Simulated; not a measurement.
Unnamed-code run on Ti (P-1, 2 atoms in the cell): self-consistent single point.

Method of the run: PBE, PAW files (plane waves; the unnamed code).

The change in words: atoms moved at random. Reference geometry:
```xyz
2
Lattice="1.4750 -2.5548 0.0000 1.4750 2.5548 0.0000 0.0000 0.0000 4.6800" Properties=species:S:1:pos:R:3 pbc="T T T"
Ti     1.4750     0.8516     1.1700
Ti     1.4750    -0.8516     3.5100
```

Reference input (self-consistent single point, DFT, PBE, plane waves, PAW files): kpoints.mp_grid.grid = 13 13 7; hamiltonian.xc = pbe; hamiltonian.pseudopotentials = {kind: paw} (an earlier, softer set of the program's PAW files); scf.occupations.method = fermi_dirac; scf.occupations.width = 0.1 eV. This run's input differs from it in these lines:

Input for the unnamed code:
```diff
@@ -2,8 +2,8 @@
   lattice:
-    - [1.47500000, -2.55477494, 0.00000000]
-    - [1.47500000, 2.55477494, 0.00000000]
+    - [1.47500000, -2.55477500, 0.00000000]
+    - [1.47500000, 2.55477500, 0.00000000]
     - [0.00000000, 0.00000000, 4.68000000]
   atoms:
-    - { symbol: Ti, position: [0.33333333, 0.66666667, 0.25000000] }
-    - { symbol: Ti, position: [0.66666667, 0.33333333, 0.75000000] }
+    - { symbol: Ti, position: [0.33577200, 0.67194800, 0.25772400] }
+    - { symbol: Ti, position: [0.66422800, 0.32805200, 0.74227600] }
 kpoints:
```

Output, abridged:

```
SCF iter   1: F=—  HF=-4999.769107 eV  |F-HF|=—  |Δ(HF+E_count)|=         —  Δρ=5.88e-2  dr2=1.32e0  ethr=3.10e-3  ⟨swp⟩=3.3  Hψ=36653  notcnv=0
all-band conjugate gradients solve this SCF's bands
preconditioner: auto → none
SCF iter   2: F=—  HF=-4999.465813 eV  |F-HF|=—  |Δ(HF+E_count)|=   3.03e-1  Δρ=2.97e-2  dr2=3.64e-1  ethr=3.10e-3  ⟨swp⟩=2.5  Hψ=18625  notcnv=0
SCF iter   3: F=—  HF=-4999.364833 eV  |F-HF|=—  |Δ(HF+E_count)|=   1.01e-1  Δρ=3.34e-3  dr2=1.31e-2  ethr=1.51e-3  ⟨swp⟩=2.3  Hψ=15113  notcnv=0
SCF iter   4: F=—  HF=-4999.367919 eV  |F-HF|=—  |Δ(HF+E_count)|=   3.09e-3  Δρ=3.80e-3  dr2=2.19e-2  ethr=5.47e-5  ⟨swp⟩=2.0  Hψ=16757  notcnv=0
SCF iter   5: F=—  HF=-4999.362603 eV  |F-HF|=—  |Δ(HF+E_count)|=   5.32e-3  Δρ=2.18e-4  dr2=9.65e-6  ethr=5.47e-5  ⟨swp⟩=2.0  Hψ=13571  notcnv=0
SCF iter   6: F=—  HF=-4999.362609 eV  |F-HF|=—  |Δ(HF+E_count)|=   6.27e-6  Δρ=5.65e-5  dr2=5.19e-7  ethr=4.02e-8  ⟨swp⟩=2.2  Hψ=16457  notcnv=0
SCF iter   7: F=-4999.362609 eV  HF=-4999.362609 eV  |F-HF|=1.61e-8  |Δ(HF+E_count)|=   2.54e-7  Δρ=6.67e-6  dr2=1.85e-8  ethr=4.17e-10  ⟨swp⟩=5.1  Hψ=42934  notcnv=0
SCF 1 converged in 7 iterations: F = -4999.362609 eV  dr2 = 1.85e-8
Free energy (F): -4999.362609 eV
Internal energy: -4999.285627 eV  (E = F + TS)
E sigma→0 (E₀):  -4999.324118 eV
Entropy (-TS):   -0.076982 eV (-38.491 meV/atom)
Fermi energy:    13.037761 eV
--- Forces (eV/Å), atoms counted from 1 ---
  atom   1  Ti    -0.03073126    -0.01952815    -0.22736731
  atom   2  Ti     0.03073126     0.01952815     0.22736731
--- Stress (GPa, compression-positive) ---
       -1.004134       0.300679       0.044784
        0.300679      -1.386357       0.028264
        0.044784       0.028264      -1.129417
  P = ⅓ Tr σ = -1.1733 GPa (-11.733 kbar)
  The stress holds the Pulay correction. Without it, at fixed plane waves, as pw.x and ABINIT print it: P = -1.2105 GPa
```

The run converged in 7 iterations. Against the reference run the free energy goes up by 4.2 meV/atom, the pressure goes from -1.39 to -1.17 GPa and the largest force goes from 0.000 to 0.230 eV/Å.

The starting cell has typed, rounded lattice constants, without a prior relaxation at this level. For this run, on top of that: atoms moved at random. Spin polarisation is off. The unnamed code's pressure includes its estimate of the finite-basis (Pulay) stress.
